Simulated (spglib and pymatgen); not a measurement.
**Co$_{3}$(PO$_{4}$)$_{2}$ in P2₁/c**

Space group P2₁/c (No. 14); a = 5.0377 Å, b = 8.3313 Å, c = 8.7174 Å, α = 90.00°, β = 120.78°, γ = 90.00°

```json
[
 {"atom": "Co", "site": "4e", "symmetry": "1", "x": "0.5194", "y": "0.3607", "z": "0.1143"},
 {"atom": "Co", "site": "2b", "symmetry": "-1", "x": "0.5000", "y": "0.5000", "z": "0.5000"},
 {"atom": "P", "site": "4e", "symmetry": "1", "x": "0.1555", "y": "0.1943", "z": "0.1957"},
 {"atom": "O", "site": "4e", "symmetry": "1", "x": "0.3118", "y": "0.0795", "z": "0.3567"},
 {"atom": "O", "site": "4e", "symmetry": "1", "x": "0.2185", "y": "0.1423", "z": "0.0493"},
 {"atom": "O", "site": "4e", "symmetry": "1", "x": "0.8074", "y": "0.1952", "z": "0.1259"},
 {"atom": "O", "site": "4e", "symmetry": "1", "x": "0.3033", "y": "0.3634", "z": "0.2541"}
]
```

Task: Do the factor-group analysis of the Γ-point phonons.

Result: Point group 2/m, 26 atoms in the primitive cell, 78 modes. Γ = 18Ag + 18Bg + 21Au + 21Bu. Acoustic: Au + 2Bu. IR active: 20Au + 19Bu. Raman active: 18Ag + 18Bg. Silent: none. (Labels as in phonopy's character tables, standard setting.)

The structure is the DFT-relaxed one (GGA, GGA+U or r2SCAN) of Materials Project entry mp-19264. Analysis: spglib and pymatgen, 0.01 Å.
